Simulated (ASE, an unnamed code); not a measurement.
# Na3CoN6O12 (R-3) (66 atoms): geometry optimisation

Aim: bring Na3CoN6O12 (R-3) (66 atoms) to a nearby minimum of the energy and see what moves.

Method: Kohn-Sham DFT, RPBE, PAW (set soft_2), plane waves, in the unnamed code.

### 1. The structure

The cell holds 66 atoms: 9 Na, 3 Co, 18 N and 36 O. Cell: a = 7.806 Å, b = 7.806 Å, c = 14.867 Å, α = 90.0°, β = 90.0°, γ = 120.0°. It derives from Na3CoN6O12 (R-3), repeated 1×1×1. Na3CoN6O12, space group R-3, structure from the Crystallography Open Database, 1 x 1 x 1 conventional cells; every coordinate displaced by a Gaussian of 0.02 Å.

As a file:

```xyz
66
Lattice="7.8060 0.0000 0.0000 -3.9030 6.7602 0.0000 0.0000 0.0000 14.8670" Properties=species:S:1:pos:R:3 pbc="T T T"
Na   -0.0409    4.5097   13.8391
Na    0.0056    0.0098    3.9459
Na    3.9035    2.2721    8.8557
Na    3.8875    2.2371    1.0502
Na    0.0140    4.4842    5.9896
Na    0.0146    0.0222   10.9588
Na   -0.0156    4.5275    2.4757
Na    3.9118    6.7364    7.4250
Na    3.9234    2.2714   12.3995
Co   -3.8747    6.7592   14.8538
Co    3.8902    2.2612    4.9940
Co   -0.0089    4.5206    9.8915
N    -2.5331    5.8743    1.0735
N     0.0382    1.6465    1.0673
N     2.4440    5.9912    1.0677
N     5.3172    1.3858    6.0156
N     3.9948    3.9070    6.0144
N     2.4624    1.4735    6.0124
N     1.3682    3.6385   10.9687
N     0.0783    6.1404   11.0087
N    -1.4422    3.7581   10.9976
N     6.4166    0.9017   13.7868
N     3.8756    5.1085   13.7877
N     1.4535    0.7581   13.7918
N     2.5080    3.1446    3.8610
N     3.8485    0.6288    3.8504
N     5.3706    3.0358    3.8677
N    -1.3849    5.3583    8.8476
N    -0.0776    2.8903    8.8465
N     1.4731    5.2719    8.8424
O    -2.5507    5.7765    2.2760
O     0.1817    1.6239    2.2915
O     2.3394    6.1132    2.2873
O     5.2518    1.2587    7.2512
O     4.0574    3.8723    7.2765
O     2.4140    1.5920    7.2118
O     1.3519    3.5314   12.1810
O     0.1743    6.1694   12.1960
O    -1.4973    3.8452   12.1573
O     6.4940    1.0110   12.5840
O     3.7027    5.1098   12.5877
O     1.4927    0.6600   12.5793
O     2.5816    3.2321    2.6692
O     3.7684    0.5902    2.6404
O     5.4460    2.9049    2.6484
O    -1.3691    5.5117    7.6181
O    -0.1870    2.8376    7.5896
O     1.5212    5.1742    7.6372
O    -1.5093    5.3706    0.5119
O    -0.0249    2.6972    0.5064
O     1.5586    5.3994    0.5135
O     6.2772    0.9088    5.4629
O     3.9091    5.0004    5.4343
O     1.5105    0.8667    5.4467
O     2.3560    3.1380   10.4224
O     3.9350    0.4828   10.4078
O     5.4147    3.1272   10.4044
O     5.4265    1.3535   14.3939
O     3.9091    3.9933   14.3211
O     2.3595    1.3672   14.3817
O     1.5489    3.6381    4.4571
O    -0.0547    6.2528    4.4552
O    -1.5226    3.6350    4.4617
O    -2.3927    5.8645    9.4402
O     0.0057    1.7283    9.4019
O     2.3653    5.8306    9.4208
```

### 2. Single point at the start

The forces at the start show how far the geometry lies from a minimum of this functional.

input.yaml

```yaml
crystal:
  lattice:
    - [7.806, 0.0, 0.0]
    - [-3.903, 6.76019, 0.0]
    - [0.0, 0.0, 14.867]
  atoms:
    - { symbol: Na, position: [0.3283, 0.66709, 0.93086] }
    - { symbol: Na, position: [0.00144, 0.00145, 0.26541] }
    - { symbol: Na, position: [0.66812, 0.3361, 0.59566] }
    - { symbol: Na, position: [0.66347, 0.33092, 0.07064] }
    [... 56 atom lines left out ...]
    - { symbol: O, position: [0.46751, 0.53817, 0.2998] }
    - { symbol: O, position: [0.45547, 0.92495, 0.29967] }
    - { symbol: O, position: [0.0738, 0.53771, 0.30011] }
    - { symbol: O, position: [0.12723, 0.8675, 0.63498] }
    - { symbol: O, position: [0.12856, 0.25566, 0.6324] }
    - { symbol: O, position: [0.73425, 0.86249, 0.63367] }
magnetization:
  spin_polarized: true
kpoints:
  mp_grid: { grid: [2, 2, 1] }
hamiltonian:
  xc: rpbe
scf:
  occupations: { method: gaussian, width: 0.05 }
  lower_state_search: "off"
output:
  forces: true
```

Run with:

```
> dft run input.yaml --threads 4 --pin off --max-ram 8192MiB --backend cpu --events-out ev --progress --plain --runs-dir out
```

Numbers of over 12 decimals in the logs are rounded to 6 here.

The program printed:

```text
Engine: dft, x86_64-unknown-linux-gnu
Pseudopotentials: kind: paw
Pseudopotential: Na, paw, valence charge 9, recommended cutoff 420 eV (normal), Na.paw
Pseudopotential: Co, paw, valence charge 17, recommended cutoff 420 eV (normal), Co.paw
Pseudopotential: N, paw, valence charge 5, recommended cutoff 420 eV (normal), N.paw
Pseudopotential: O, paw, valence charge 6, recommended cutoff 420 eV (normal), O.paw
Functional definition: RPBE
  parameter kappa = 0.804
  parameter beta = 0.066725
  exchange = rpbe_x(kappa = kappa, mu = beta*pi^2/3)
  correlation = pbe_c(beta = beta)
Crystal: 66 atoms, lattice volume = 784.532 Å³
Basis set: ecut = 420 eV, 15271 PW (Γ), exchange–correlation on 108×108×200 points (8 copies of the dense FFT grid, shifted against one another)
Bands: 290, of which v1, the nominal top of the filled ones, is band 219 counted from 1 (218 counted from 0)
Symmetry: 1 space group operations
Space group: P1 (ITA 1), of the structure as read, at distance tolerance 9.2e-5 Å
Magnetic group: BNS 1.1 (UNI 1), of the structure as read, at distance tolerance 9.2e-5 Å
k-points: 4
Non-local potential: Na, projectors of the file, l = 0: 3, l = 1: 2, l = 2: 1
Non-local potential: Co, projectors of the file, l = 0: 3, l = 1: 2, l = 2: 3, l = 3: 1
Non-local potential: N, projectors of the file, l = 0: 2, l = 1: 2, l = 2: 1
Non-local potential: O, projectors of the file, l = 0: 2, l = 1: 2, l = 2: 1
PAW form: soft (Blöchl's): semilocal exchange-correlation on the pseudo side does not see the compensation charge
PAW frozen core: Na, regenerated for the run's functional, and the local potential with it (the file was generated under x = pbe(κ = 0.804, μ = 0.219515), c = pbe(β = 0.066725))
PAW frozen core: Co, regenerated for the run's functional, and the local potential with it (the file was generated under x = pbe(κ = 0.804, μ = 0.219515), c = pbe(β = 0.066725))
PAW frozen core: N, regenerated for the run's functional, and the local potential with it (the file was generated under x = pbe(κ = 0.804, μ = 0.219515), c = pbe(β = 0.066725))
PAW frozen core: O, regenerated for the run's functional, and the local potential with it (the file was generated under x = pbe(κ = 0.804, μ = 0.219515), c = pbe(β = 0.066725))
PAW one-centre angular grid: Na, 110 points (default); XC on 64 Gauss nodes
PAW one-centre angular grid: Co, 590 points (default); XC on 64 Gauss nodes
PAW one-centre angular grid: N, 110 points (default); XC on 64 Gauss nodes
PAW one-centre angular grid: O, 110 points (default); XC on 64 Gauss nodes
Initial density: superposition of atomic densities (chi_scale 0.1, normalization cell, long waves kept (reshape's long-wave potential 0.06 eV rms))
Starting moments: Σ|m| = 9 μB on 3 of 66 sites
Initial wavefunctions: pseudopotential atomic-orbital guess
Functional: x = rpbe, c = pbe(β = 0.066725)
SCF iter   1: F=—  HF=-56270.484672 eV  |F-HF|=—  |Δ(HF+E_count)|=         —  Δρ=1.74e-1 (↑1.74e-1 ↓1.31e-1)  dr2=4.96e2  dr2_m=4.62e1  M=-0.001 μB ∫|m|=0.827 μB  β_m=0.30  ethr=3.10e-3  ⟨swp⟩=4.4  Hψ=8461  notcnv=0  defer=385
preconditioner: auto → Resta (q_TF=auto, 2.476 Å⁻¹)  ε∞=3.2  [insulator: Δε(μ)=0.201 eV  Ē_g=16.553 eV  σ=0.050 eV  W_gap=1.00  n_scr=184 (ndim 8)  ℏωp=24.5 eV  f_vac=0.071  D(μ)=0.16/eV (n_scr^D=0)  ε∞_Penn≈3.2]
spin=Collinear: Resta preconditioning applied to the charge; magnetization (m = ρ↑ − ρ↓) channel mixes plain (no charge-response kernel on spin).
SCF iter   2: F=—  HF=-56210.237013 eV  |F-HF|=—  |Δ(HF+E_count)|=    6.02e1  Δρ=1.36e-1 (↑1.22e-1 ↓1.36e-1)  dr2=3.34e2  dr2_m=1.20e1  M=-2.018 μB ∫|m|=7.465 μB  β_m=0.30  ethr=3.10e-3  ⟨swp⟩=7.8  Hψ=7646  notcnv=0  defer=500
preconditioner: auto → Kerker (q_TF=auto, 2.476 Å⁻¹)  [metal: Δε(μ)=0.018 eV  Ē_g=14.645 eV  σ=0.050 eV  W_gap=0.20  n_scr=184 (ndim 8)  ℏωp=23.2 eV  f_vac=0.083  D(μ)=35.38/eV (n_scr^D=324)]
spin=Collinear: Kerker preconditioning applied to the charge; magnetization (m = ρ↑ − ρ↓) channel mixes plain (no charge-response kernel on spin).
SCF iter   3: F=—  HF=-56195.823846 eV  |F-HF|=—  |Δ(HF+E_count)|=    1.44e1  Δρ=9.58e-2 (↑9.58e-2 ↓6.06e-2)  dr2=8.69e1  dr2_m=2.85e1  M=0.000 μB ∫|m|=3.590 μB  β_m=0.30  ethr=3.10e-3  ⟨swp⟩=6.5  Hψ=6208  notcnv=0  defer=471
Mixer restart at iter 3: flushing history
spin-set hold released at iteration 3 (the charge has settled, or the pull on large starting moments outlasts its swing): the magnetisation degrees of freedom join the quasi-Newton model from the next iteration; the mixer history was flushed
SCF iter   4: F=—  HF=-56189.503400 eV  |F-HF|=—  |Δ(HF+E_count)|=    6.32e0  Δρ=6.83e-2 (↑4.82e-2 ↓6.83e-2)  dr2=2.57e1  dr2_m=1.41e1  M=0.000 μB ∫|m|=3.873 μB  β_m=0.36  ethr=3.10e-3  ⟨swp⟩=4.4  Hψ=4541  notcnv=0  defer=524
SCF iter   5: F=—  HF=-56188.122945 eV  |F-HF|=—  |Δ(HF+E_count)|=    1.38e0  Δρ=5.20e-2 (↑5.20e-2 ↓3.20e-2)  dr2=2.93e1  dr2_m=8.15e0  M=0.000 μB ∫|m|=2.777 μB  β_m=0.22  ethr=3.10e-3  ⟨swp⟩=2.0  Hψ=4464  notcnv=0  defer=528
SCF iter   6: F=—  HF=-56185.401720 eV  |F-HF|=—  |Δ(HF+E_count)|=    2.72e0  Δρ=2.84e-2 (↑2.00e-2 ↓2.84e-2)  dr2=6.12e0  dr2_m=2.58e0  M=0.000 μB ∫|m|=2.084 μB  β_m=0.56  ethr=3.10e-3  ⟨swp⟩=2.1  Hψ=2756  notcnv=0  defer=532
SCF iter   7: F=—  HF=-56184.667113 eV  |F-HF|=—  |Δ(HF+E_count)|=   7.35e-1  Δρ=1.10e-2 (↑1.08e-2 ↓1.10e-2)  dr2=3.11e0  dr2_m=1.47e-2  M=0.000 μB ∫|m|=0.278 μB  β_m=0.53  ethr=1.40e-3  ⟨swp⟩=4.8  Hψ=5439  notcnv=0  defer=524
SCF iter   8: F=—  HF=-56184.556549 eV  |F-HF|=—  |Δ(HF+E_count)|=   1.11e-1  Δρ=8.64e-3 (↑8.30e-3 ↓8.64e-3)  dr2=1.78e0  dr2_m=1.12e-2  M=0.000 μB ∫|m|=0.175 μB  β_m=0.49  ethr=7.09e-4  ⟨swp⟩=4.9  Hψ=6356  notcnv=0  defer=521
SCF iter   9: F=—  HF=-56184.482160 eV  |F-HF|=—  |Δ(HF+E_count)|=   7.44e-2  Δρ=3.96e-3 (↑3.82e-3 ↓3.96e-3)  dr2=4.80e-1  dr2_m=2.12e-3  M=0.000 μB ∫|m|=0.119 μB  β_m=0.75  ethr=4.06e-4  ⟨swp⟩=6.2  Hψ=3341  notcnv=0  defer=522
[...]
preconditioner: auto → Resta (q_TF=auto, 2.476 Å⁻¹)  ε∞=3.1  [insulator: Δε(μ)=2.490 eV  Ē_g=18.303 eV  σ=0.050 eV  W_gap=1.00  n_scr=184 (ndim 8)  ℏωp=26.4 eV  f_vac=0.177  D(μ)=0.00/eV (n_scr^D=0)  ε∞_Penn≈3.1]
spin=Collinear: Resta preconditioning applied to the charge; magnetization (m = ρ↑ − ρ↓) channel mixes plain (no charge-response kernel on spin).
[...]
SCF iter  18: F=—  HF=-56184.478933 eV  |F-HF|=—  |Δ(HF+E_count)|=   3.40e-5  Δρ=4.93e-5 (↑4.93e-5 ↓4.39e-5)  dr2=4.82e-5  dr2_m=8.88e-7  M=0.000 μB ∫|m|=0.002 μB  β_m=0.32  ethr=7.72e-8  ⟨swp⟩=2.0  Hψ=2872  notcnv=0  defer=495
SCF iter  19: F=—  HF=-56184.478745 eV  |F-HF|=—  |Δ(HF+E_count)|=   1.88e-4  Δρ=1.26e-5 (↑1.26e-5 ↓7.97e-6)  dr2=1.39e-6  dr2_m=2.16e-7  M=0.000 μB ∫|m|=0.001 μB  β_m=0.38  ethr=1.10e-8  ⟨swp⟩=2.1  Hψ=3935  notcnv=0  defer=495
SCF iter  20: F=—  HF=-56184.478746 eV  |F-HF|=—  |Δ(HF+E_count)|=   4.96e-7  Δρ=8.21e-6 (↑8.21e-6 ↓6.98e-6)  dr2=1.09e-6  dr2_m=3.08e-8  M=0.000 μB ∫|m|=0.000 μB  β_m=0.39  ethr=3.17e-10  ⟨swp⟩=2.0  Hψ=3188  notcnv=0  defer=495
SCF iter  21: F=—  HF=-56184.478746 eV  |F-HF|=—  |Δ(HF+E_count)|=   2.54e-7  Δρ=3.88e-6 (↑3.88e-6 ↓3.82e-6)  dr2=3.40e-7  dr2_m=6.84e-9  M=0.000 μB ∫|m|=0.000 μB  β_m=0.39  ethr=2.48e-10  ⟨swp⟩=2.0  Hψ=2302  notcnv=0  defer=495
SCF iter  22: F=—  HF=-56184.478746 eV  |F-HF|=—  |Δ(HF+E_count)|=   1.07e-7  Δρ=4.59e-6 (↑4.26e-6 ↓4.59e-6)  dr2=4.95e-7  dr2_m=1.63e-9  M=0.000 μB ∫|m|=0.000 μB  β_m=0.28  ethr=7.76e-11  ⟨swp⟩=2.0  Hψ=3569  notcnv=0  defer=495
iter 23 did not close the SCF: its close was put off for a magnetic moment that had not settled (scf_convergence_deferred on its scf_iter line)
SCF iter  23: F=-56184.478746 eV  HF=-56184.478746 eV  |F-HF|=8.40e-9  |Δ(HF+E_count)|=   2.76e-8  Δρ=9.90e-7 (↑8.18e-7 ↓9.90e-7)  dr2=1.53e-8  dr2_m=1.38e-9  M=0.000 μB ∫|m|=0.000 μB  β_m=0.40  ethr=2.28e-11  ⟨swp⟩=2.0  Hψ=6283  notcnv=0
iter 24 did not close the SCF: its close was put off for a magnetic moment that had not settled (scf_convergence_deferred on its scf_iter line)
SCF iter  24: F=-56184.478746 eV  HF=-56184.478746 eV  |F-HF|=1.81e-9  |Δ(HF+E_count)|=   1.36e-8  Δρ=6.81e-7 (↑4.80e-7 ↓6.81e-7)  dr2=6.73e-9  dr2_m=5.38e-10  M=0.000 μB ∫|m|=0.000 μB  β_m=0.52  ethr=3.49e-12  ⟨swp⟩=1.0  Hψ=5921  notcnv=0
SCF iter  25: F=-56184.478746 eV  HF=-56184.478746 eV  |F-HF|=2.42e-9  |Δ(HF+E_count)|=   1.92e-9  Δρ=4.38e-7 (↑3.46e-7 ↓4.38e-7)  dr2=3.51e-9  dr2_m=1.04e-10  M=0.000 μB ∫|m|=0.000 μB  ethr=1.54e-12  ⟨swp⟩=1.0  Hψ=4969  notcnv=0
WARN: the starting moments were not kept: the SCF closed with an absolute magnetisation of 3.1e-5 μB, where they sum to 9 μB in size (3 sites). That is at most 0.1 of that sum. Measured as dr2_m measures the in/out step, that magnetisation stands 9.3e-11 eV from none, [...]
SCF 1 converged in 25 iterations: F = -56184.478746 eV  dr2 = 3.51e-9
  greatest PAW one-centre occupation: 1.000 electrons in one spin orbital (limit 2), on the Co atom at site 11 (counted from 0), in its partial waves of l = 0
SCF converged after 25 iterations
Magnetization: 0.0000 μB (219.0000 up, 219.0000 down)
Absolute magnetization: 0.0000 μB (∫|ρ↑−ρ↓|, with the PAW one-centre terms)
Spin contamination: 0.0000 ħ² per cell (⟨S²⟩ above its minimum at these occupations)
Per-site moments (μB) at R_I (Å): [(4.3320768208173965e-10, 0.946786), (-3.439522103634251e-9, 0.945297), (1.1305990001220572e-9, 0.929554), (3.3653027526049526e-9, 0.945602), (-1.08848446039903e-10, 0.950682), [...]
Free energy (F): -56184.478746 eV
Harris-Foulkes:  -56184.478746 eV  (|F-HF|=2.42e-9)
Internal energy: -56184.478746 eV  (E = F + TS)
E sigma→0 (E₀):  -56184.478746 eV
Fermi energy:    4.305714 eV
--- Per-component energies (eV) ---
  E_band       = -5173.662253
  E_kinetic    = 11113.583258
  E_local      = -48526.264428  (includes V_loc(G=0)·N_el)
  E_nonlocal   = 4913.514975
  E_hartree    = 18251.343179
  E_xc         = -4547.317560
  E_vxc        = -5781.647243  (∫ρ·V_xc dr)
  E_paw        = -14988.858181  (= ΣΔE_a)
  E_vpaw       = -3395.630495  (= ΣTr[D̂ρ^β])
  E_aug_tail   = 0.089845  (compensation charges beyond the density's cutoff)
  E_ewald      = -22399.124029
  E_core_change = -1.445805  (= ΣΔE_core)
  E_smearing   = -0.000000  (= −TS)
  E_closure    = -0.000000  (closes the sum)
  Σ components = -56184.478746   (vs F -56184.478746, Δ=0.00e0)
--- Forces (eV/Å), atoms counted from 1 ---
  atom   1  Na     0.15577106    -0.00876493     0.03570047
  atom   2  Na    -0.05198826    -0.01370762    -0.16879848
  atom   3  Na     0.01259337    -0.13077124     0.18626738
  atom   4  Na     0.04933657     0.08595436    -0.15020234
  atom   5  Na    -0.02501742     0.12170119     0.03316701
  atom   6  Na    -0.06716613    -0.08646927    -0.15293700
  atom   7  Na    -0.00569795     0.03588582     0.07227153
  atom   8  Na     0.03132411     0.05962522     0.07768116
  atom   9  Na    -0.06950416    -0.00195322    -0.11450782
  atom  10  Co    -0.58645272    -0.12421267     0.37506575
  atom  11  Co     0.68965625     0.02931820    -1.76372899
  atom  12  Co     0.13647927    -0.41817784     0.57053799
  atom  13  N      1.55988707    -0.41737797    -1.31155545
  atom  14  N      0.46786452    -2.80612514     0.95652409
[...]
atom  65  O     -0.09375934     1.81227592    -0.01323473
  atom  66  O      2.31944653     1.51376487     1.81182143
  max |Σ_I F_I| component: 3.44e-5 eV/Å
```

It took 56 s on 4 threads of Intel Xeon 6975P-C (Granite Rapids), shared host; peak memory 4.3 GiB.

The program notes that starting moments were not kept.

The run gave:

```
free energy            : -56184.4787 eV
free energy per atom   : -851.2800 eV/atom
SCF cycles             : 25
r.m.s. force component : 1.144 eV/Å
longest force          : 5.287 eV/Å
Fermi energy           : 4.306 eV
```

The r.m.s. force component of 1.1 eV/Å sets the starting point.

Length of the force by element:

```csv
element,coordination,atoms,mean length of the force (eV/Å),spread,least,most
Co,all,3,1.11,0.556,0.707,1.89
N,all,18,2.13,1.10,0.649,5.29
Na,all,9,0.153,0.0433,0.0809,0.228
O,all,36,1.71,1.13,0.282,5.24
```

### 3. Relaxation

The atoms are relaxed in the fixed cell, aiming at the force tolerance of the input.

Edit input.yaml of step 2 so:

```diff
@@ -18 +18,4 @@
   forces: true
+relax:
+  f_tol: 0.03
+  max_steps: 79
```

The program printed:

```text
[...]
Crystal: 66 atoms, lattice volume = 784.532 Å³
Basis set: ecut = 420 eV, 15271 PW (Γ), exchange–correlation on 108×108×200 points (8 copies of the dense FFT grid, shifted against one another)
Bands: 290, of which v1, the nominal top of the filled ones, is band 219 counted from 1 (218 counted from 0)
Symmetry: 1 space group operations
[...]
k-points: 4
[...]
Starting moments: Σ|m| = 9 μB on 3 of 66 sites
[...]
SCF iter   1: F=—  HF=-56270.484671 eV  |F-HF|=—  |Δ(HF+E_count)|=         —  Δρ=1.74e-1 (↑1.74e-1 ↓1.31e-1)  dr2=4.96e2  dr2_m=4.62e1  M=-0.001 μB ∫|m|=0.827 μB  β_m=0.30  ethr=3.10e-3  ⟨swp⟩=4.4  Hψ=8461  notcnv=0  defer=385
[...]
SCF iter  20: F=-56184.478745 eV  HF=-56184.478746 eV  |F-HF|=5.96e-7  |Δ(HF+E_count)|=   3.08e-7  Δρ=8.64e-6 (↑8.64e-6 ↓7.23e-6)  dr2=1.22e-6  dr2_m=3.21e-8  M=0.000 μB ∫|m|=0.000 μB  ethr=3.14e-10  ⟨swp⟩=1.0  Hψ=5333  notcnv=0
[...]
SCF 1 converged in 20 iterations: F = -56184.478745 eV  dr2 = 1.22e-6
[...]
relax step   1: F+E_penalty+E_count = -56184.47874503 eV  Δ(F+E_penalty+E_count) = +0.000e0 eV  max|allowed force component| = 5.201e0 eV/Å  Δτ_max = 0.0000 Å  (20 SCF iters, dr2 threshold 2.25e-5 eV, accepted)
[...]
relax step   2: F+E_penalty+E_count = -56185.42947325 eV  Δ(F+E_penalty+E_count) = -9.507e-1 eV  max|allowed force component| = 1.891e0 eV/Å  Δτ_max = 0.1172 Å  (10 SCF iters, dr2 threshold 1.00e-4 eV, accepted)
[...]
relax step   3: F+E_penalty+E_count = -56185.76412327 eV  Δ(F+E_penalty+E_count) = -3.347e-1 eV  max|allowed force component| = 1.439e0 eV/Å  Δτ_max = 0.0873 Å  (10 SCF iters, dr2 threshold 1.00e-4 eV, accepted)
[...]
relax step   4: F+E_penalty+E_count = -56185.91818085 eV  Δ(F+E_penalty+E_count) = -1.541e-1 eV  max|allowed force component| = 4.585e-2 eV/Å  Δτ_max = 0.0453 Å  (10 SCF iters, dr2 threshold 1.00e-4 eV, accepted)
[...]
relax step   5: F+E_penalty+E_count = -56185.91818262 eV  Δ(F+E_penalty+E_count) = -1.763e-6 eV  max|allowed force component| = 4.588e-2 eV/Å  Δτ_max = 0.0000 Å  (5 SCF iters, accepted)
[...]
relax step   6: F+E_penalty+E_count = -56185.92131050 eV  Δ(F+E_penalty+E_count) = -3.128e-3 eV  max|allowed force component| = 2.380e-2 eV/Å  Δτ_max = 0.0417 Å  (11 SCF iters, accepted)
[...]
relax step   7: F+E_penalty+E_count = -56185.92255824 eV  Δ(F+E_penalty+E_count) = -1.248e-3 eV  max|allowed force component| = 1.543e-2 eV/Å  Δτ_max = 0.0406 Å  (11 SCF iters, accepted)
SCF converged after 11 iterations
Magnetization: 0.0000 μB (219.0000 up, 219.0000 down)
Absolute magnetization: 0.0000 μB (∫|ρ↑−ρ↓|, with the PAW one-centre terms)
[...]
Per-site moments (μB) at R_I (Å): [(-6.604997756263327e-11, 0.956220), (-4.779152934188163e-10, 0.956440), (-2.26925732807047e-10, 0.955934), (3.411142702303996e-11, 0.955876), (-2.346762242023274e-10, 0.956139), [...]
Free energy (F): -56185.922558 eV
[...]
Internal energy: -56185.922558 eV  (E = F + TS)
E sigma→0 (E₀):  -56185.922558 eV
Fermi energy:    4.236775 eV
[...]
--- Forces (eV/Å), atoms counted from 1 ---
  atom   1  Na    -0.00040123     0.00029362     0.00945923
  atom   2  Na     0.00002916    -0.00070901     0.00891326
  atom   3  Na     0.00011778     0.00022577     0.01119370
  atom   4  Na    -0.00025685     0.00021987    -0.01160566
  atom   5  Na     0.00004425    -0.00106573    -0.00855479
  atom   6  Na     0.00069225     0.00005996    -0.00927108
  atom   7  Na    -0.00043793     0.00023378    -0.00073133
  atom   8  Na     0.00049226     0.00098214     0.00047280
  atom   9  Na    -0.00021606     0.00058315    -0.00091053
  atom  10  Co    -0.00000863     0.00206209     0.00050668
  atom  11  Co     0.00266403    -0.00235364     0.00035667
  atom  12  Co     0.00089949     0.00090170    -0.00024930
  atom  13  N      0.00691663    -0.00569479    -0.00614582
  atom  14  N      0.00209506     0.01244835    -0.01299156
[...]
atom  65  O     -0.00305382     0.00876250    -0.00971112
  atom  66  O     -0.01140469    -0.00845239    -0.01376861
  max |Σ_I F_I| component: 9.84e-5 eV/Å
--- Relaxed structure (7 steps of the walk, 7 accepted, 0 SCFs on fresh bases) ---
  F+E_penalty+E_count = -56185.92255824 eV   max|allowed force component| = 1.543e-2 eV/Å
  atoms:
    - { symbol: Na, position: [0.333419, 0.666520, 0.930272] }
    - { symbol: Na, position: [6.133895895706878e-5, -6.530826513985576e-5, 0.263545] }
    - { symbol: Na, position: [0.666716, 0.333176, 0.596921] }
    - { symbol: Na, position: [0.666810, 0.333158, 0.069454] }
[...]
- { symbol: O, position: [0.741494, 0.869307, 0.632622] }
```

The job ended after 2.7 min (4 threads; peak memory 4.3 GiB; 10 min of CPU time).

Relaxation path:

```csv
step,energy less that of the first step (eV),largest force component (eV/Å)
1,0.0000,5.2005
2,-0.9507,1.8909
3,-1.2854,1.4389
4,-1.4394,0.0459
5,-1.4394,0.0459
6,-1.4426,0.0238
7,-1.4438,0.0154
```

The atoms that moved most (Å):

```csv
atom,dx,dy,dz,length
O44,-0.137,0.015,0.000,0.138
O35,0.121,0.027,-0.010,0.125
O36,-0.074,0.074,0.055,0.118
O39,-0.064,0.074,0.065,0.117
O37,-0.061,-0.086,0.042,0.114
O42,0.073,-0.075,-0.027,0.108
O38,0.102,-0.017,0.026,0.106
O31,-0.062,-0.079,0.034,0.106
```

The relaxation changed the energy by -21.9 meV/atom, and atoms moved by 0.064 Å r.m.s., 0.14 Å at most.

(Part 1 of 2 ends here.)

[Logs are printed without paths, hosts, clocks, repeated set-up lines and the standing remarks that a program may print on its own settings, such as how far it seeks lower states.]

[Hosts, paths, dates, database ids (printed as entryN), source tags and the programs' standing remarks are cut or masked in the printed files.]
